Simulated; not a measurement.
# C on Al(100): change of the work function, part 2 of 2

How does C on the hollow site change the work function of Al(100) as the layer fills?

Plane-wave DFT, PBE, built-in PAW.

So far, work function, upper face (eV): step 2 (the clean slab) 4.29; step 3 (37 atoms, coverage 0.111 ML, cell 3x3) 4.19; step 4 (17 atoms, coverage 0.25 ML, cell 2x2) 4.03.

### Step 5. The covered slab, k-mesh 6×6×1, coverage 0.5 ML

System of this step: Al8C (C/Al(100)). The cell holds 18 atoms: 16 Al and 2 C. Its edges and angles: a = 5.728 Å, b = 5.728 Å, c = 24.686 Å, α = 90.0°, β = 90.0°, γ = 90.0°. Vacuum lies along c.

input.yaml reads:

```yaml
crystal:
  lattice:
    - [5.7275649276, 0.0, 0.0]
    - [0.0, 5.7275649276, 0.0]
    - [0.0, 0.0, 24.685890355]
  atoms:
    - { symbol: Al, position: [0.25, 0.25, 0.364580733] }
    - { symbol: Al, position: [0.0, 0.0, 0.4466113979] }
    - { symbol: Al, position: [0.25, 0.25, 0.5280073855] }
    - { symbol: Al, position: [0.0, 0.0, 0.6111138848] }
    - { symbol: Al, position: [0.25, 0.75, 0.364580733] }
    - { symbol: Al, position: [0.0, 0.5, 0.4466113979] }
    - { symbol: Al, position: [0.25, 0.75, 0.5280073855] }
    - { symbol: Al, position: [0.0, 0.5, 0.6111138848] }
    - { symbol: Al, position: [0.75, 0.25, 0.364580733] }
    - { symbol: Al, position: [0.5, 0.0, 0.4466113979] }
    - { symbol: Al, position: [0.75, 0.25, 0.5280073855] }
    - { symbol: Al, position: [0.5, 0.0, 0.6111138848] }
    - { symbol: Al, position: [0.75, 0.75, 0.364580733] }
    - { symbol: Al, position: [0.5, 0.5, 0.4466113979] }
    - { symbol: Al, position: [0.75, 0.75, 0.5280073855] }
    - { symbol: Al, position: [0.5, 0.5, 0.6111138848] }
    - { symbol: C, position: [0.25, 0.25, 0.635419267] }
    - { symbol: C, position: [0.75, 0.75, 0.635419267] }
kpoints:
  mp_grid: { grid: [6, 6, 1] }
hamiltonian:
  xc: pbe
scf:
  occupations: { method: fermi_dirac, width: 0.1 }
  convergence: { dr2_threshold: 1.0e-08 }
efield:
  axis: 3
  dipole_correction: true
  ramp_position: 0.97
  ramp_width: 0.06
relax:
  f_tol: 0.02
  max_steps: 60
  constraints: [{ sites: [0, 1, 4, 5, 8, 9, 12, 13] }]
output:
  dos: { projected: true, e_range: [-8, 4] }
  write_potential: true
  write_density: true
  volumetric_format: npy
  elf: true
```

Run with:

```bash
dft run input.yaml --threads 2 --pin off --max-ram 4096MiB --backend cpu --events-out ev --progress --plain --runs-dir out
```

Run time: 70 s. Hardware: 2 threads of Arm Neoverse V2, shared host; peak memory 0.99 GiB; 2.3 min of CPU time.

Step by step:

```csv
step,energy less that of the first step (eV),largest force component (eV/Å)
1,0.0000,1.2646
2,-0.3102,0.7979
3,-0.4447,0.2183
4,-0.4490,0.1384
5,-0.4521,0.0021
```

Forces are held to the 16 operations that the run works with; a distortion that breaks them can't arise in this run.

The atoms that moved most (Å):

```csv
atom,dx,dy,dz,length
C18,0.000,0.000,-0.382,0.382
C17,0.000,0.000,-0.382,0.382
Al4,0.000,0.000,-0.106,0.106
Al8,0.000,0.000,-0.106,0.106
Al16,0.000,0.000,-0.106,0.106
Al12,0.000,0.000,-0.106,0.106
Al7,0.000,0.000,-0.028,0.028
Al11,0.000,0.000,-0.028,0.028
```

The relaxed structure:

```xyz
18
Lattice="5.7276 0.0000 0.0000 0.0000 5.7276 0.0000 0.0000 0.0000 24.6859" Properties=species:S:1:pos:R:3
Al    1.4319    1.4319    9.0000
Al    0.0000    0.0000   11.0250
Al    1.4319    1.4319   13.0200
Al    0.0000    0.0000   14.9802
Al    1.4319    4.2957    9.0000
Al    0.0000    2.8638   11.0250
Al    1.4319    4.2957   13.0061
Al    0.0000    2.8638   14.9802
Al    4.2957    1.4319    9.0000
Al    2.8638    0.0000   11.0250
Al    4.2957    1.4319   13.0061
Al    2.8638    0.0000   14.9802
Al    4.2957    4.2957    9.0000
Al    2.8638    2.8638   11.0250
Al    4.2957    4.2957   13.0200
Al    2.8638    2.8638   14.9802
C     1.4319    1.4319   15.3038
C     4.2957    4.2957   15.3038
```

The density of states has structure finer than the step of the table below, so its rows give means over 0.5 eV, whole bins alone (the curve runs from -8 to 1.98 eV). Peaks (eV: height): -6.89: 20.2, -6.29: 12.5, -1.08: 12.4, -0.78: 12.5, 0.33: 18.0, 1.29: 17.8, 1.65: 17.6.

The density of states by energy, zero at the Fermi level; means over each step:

```csv
energy (eV),density of states (states/eV a cell)
-7.5,3.31
-7.0,4.16
-6.5,4.79
-6.0,4.42
-5.5,6.40
-5.0,7.07
-4.5,5.17
-4.0,7.00
-3.5,4.45
-3.0,6.46
-2.5,7.55
-2.0,7.43
-1.5,5.39
-1.0,6.85
-0.5,6.60
0.0,8.05
0.5,10.3
1.0,3.93
1.5,9.92
```

The relaxation took 5 steps and lowered the energy by 0.45 eV; the largest force on the free atoms ends at 0.0021 eV/Å.

The covered face has 3.68 eV, -0.61 eV against the clean one; the bare back face has moved by -0.23 eV, a measure of how thin the slab is.

### Step 6. Adsorbate added, k-mesh 12×12×1, coverage 1 ML

System of this step: Al4C (C/Al(100)). The cell holds 5 atoms: 4 Al and 1 C. Its edges and angles: a = 2.864 Å, b = 2.864 Å, c = 24.686 Å, α = 90.0°, β = 90.0°, γ = 90.0°. Vacuum lies along c.

input.yaml, the sections that differ from step 5:

```yaml
crystal:
  lattice:
    - [2.8637824638, 0.0, 0.0]
    - [0.0, 2.8637824638, 0.0]
    - [0.0, 0.0, 24.685890355]
  atoms:
    - { symbol: Al, position: [0.5, 0.5, 0.364580733] }
    - { symbol: Al, position: [0.0, 0.0, 0.4466113979] }
    - { symbol: Al, position: [0.5, 0.5, 0.5280073855] }
    - { symbol: Al, position: [0.0, 0.0, 0.6111138848] }
    - { symbol: C, position: [0.5, 0.5, 0.635419267] }
kpoints:
  mp_grid: { grid: [12, 12, 1] }
relax:
  f_tol: 0.02
  max_steps: 60
  constraints: [{ sites: [0, 1] }]
output:
  write_potential: true
  write_density: true
  volumetric_format: npy
# hamiltonian, scf, efield: as in step 5
```

The job ended after 19 s (2 threads; peak memory 0.4 GiB).

Relaxation path:

```csv
step,energy less that of the first step (eV),largest force component (eV/Å)
1,0.0000,2.2814
2,-0.4740,2.1631
3,-0.9713,1.4617
4,-1.1233,0.7056
5,-1.1899,0.1787
6,-1.1932,0.1145
7,-1.1956,0.0048
```

The run keeps the 8 symmetry operations that it works with, so distortions that break them were not tested.

The atoms that moved most (Å):

```csv
atom,dx,dy,dz,length
C5,0.000,0.000,-0.781,0.781
Al3,0.000,0.000,-0.145,0.145
Al4,0.000,0.000,-0.068,0.068
```

The relaxed structure:

```
Al C
1.0
     2.86378    0.00000    0.00000
     0.00000    2.86378    0.00000
     0.00000    0.00000   24.68589
Al C
4 1
Direct
  0.50000 0.50000 0.36458
  0.00000 0.00000 0.44661
  0.50000 0.50000 0.52213
  0.00000 0.00000 0.60836
  0.50000 0.50000 0.60378
```

The relaxation took 7 steps and lowered the energy by 1.2 eV; the largest force on the free atoms ends at 0.0048 eV/Å.

The covered face has 3.19 eV, -1.11 eV against the clean one; the bare back face has moved by -0.14 eV, a measure of how thin the slab is. The added atoms end 0.1 Å under the highest substrate atom on average, so this is no overlayer any more.

### Step 7. Work function against coverage

This step: plane-wave DFT, PBE, built-in PAW; work function against coverage.

The runs are now put side by side.

This step gave:

```yaml
work_function_of_the_clean_face: 4.293 eV
largest_change_of_the_work_function: -1.105 eV
```

Work function of the covered face against coverage:

```csv
coverage (adsorbates/nm²),work function of the covered face (eV)
0.00,4.29
1.35,4.19
3.05,4.03
6.10,3.68
12.19,3.19
```

The dipole per adsorbate comes from the change of the cell's dipole. Coverage, by row:

```csv
coverage (1/nm²),coverage (ML),work function (eV),change (eV),"dipole per adsorbate, positive end outwards (debye)",mean height of the added atoms over the highest substrate atom (Å)
1.355,0.1111,4.195,-0.09817,0.213,7.87e-4
3.048,0.25,4.029,-0.2639,0.195,-0.007857
6.097,0.5,3.68,-0.6127,0.166,0.3236
12.19,1,3.187,-1.105,0.21,-0.1129
```

### Step 8. Summary of results

| Quantity | Value |
| --- | --- |
| work function of the clean face | 4.29 eV |
| work function at 0.11 ML | 4.19 eV |
| work function at 0.25 ML | 4.03 eV |
| work function at 0.5 ML | 3.68 eV |
| work function at 1 ML | 3.19 eV |
| dipole per adsorbate at 0.11 ML, positive end outwards | 0.21 D |

In words: At the lowest coverage C changes the work function of Al(100) by under 0.15 eV, within the error of so thin a slab; the largest change, -1.11 eV, comes at higher coverage. At some coverage the adsorbate ends level with or under the highest substrate atom. The slab has 4 layers, at the tabulated experimental lattice constant, one starting site was run, and quantum-size effects of a slab this thin can reach one or two tenths of an eV.

[Logs are printed without paths, hosts, clocks, repeated set-up lines and the standing remarks that a program may print on its own settings, such as how far it seeks lower states.]

[Hosts, paths, dates, database ids (printed as entryN), source tags and the programs' standing remarks are cut or masked in the printed files.]

[Maps of the electrostatic potential energy from the program leave out the sawtooth potential of an applied field or a dipole correction, so their vacuum need not be flat; planar profiles and work functions include it.]

[The density of states shown here was stored with 400 of the rows of the run's finer table, so its peaks can read low, often by over a quarter, or be missed, and its means over a window can be off by a tenth or more.]
